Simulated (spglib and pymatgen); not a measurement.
```cif
data_NaS2Ti
_chemical_formula_sum 'Na1 Ti1 S2'
_space_group_name_H-M_alt 'P-3m1'
_space_group_IT_number 164
_space_group_name_Hall '-P 3 2"'
_cell_length_a 3.55738
_cell_length_b 3.55738
_cell_length_c 6.72082
_cell_angle_alpha 90.000
_cell_angle_beta 90.000
_cell_angle_gamma 120.000
loop_
_atom_site_label
_atom_site_type_symbol
_atom_site_symmetry_multiplicity
_atom_site_Wyckoff_symbol
_atom_site_fract_x
_atom_site_fract_y
_atom_site_fract_z
_atom_site_occupancy
Na1 Na 1 b 0.00000 0.00000 0.50000 1
Ti1 Ti 1 a 0.00000 0.00000 0.00000 1
S1 S 2 d 0.33333 0.66667 0.21106 1
```

### Question
What layers does a cut along (110) meet, and what is the surface unit cell?

### Answer
Surface mesh 6.162 Å × 6.721 Å, angle 90.0°, area 41.41 Å². The stacking repeats (up to a lateral shift) every 1.779 Å. Layers (atoms within 0.1 Å grouped), per mesh:

| layer | height (Å) | atoms | gap to next (Å) |
|---|---|---|---|
| 1 | 0.00 | S2 Na Ti | 1.78 |

Structure: Materials Project mp-752947, relaxed with DFT. (spglib and pymatgen; tolerance 0.01 Å.)
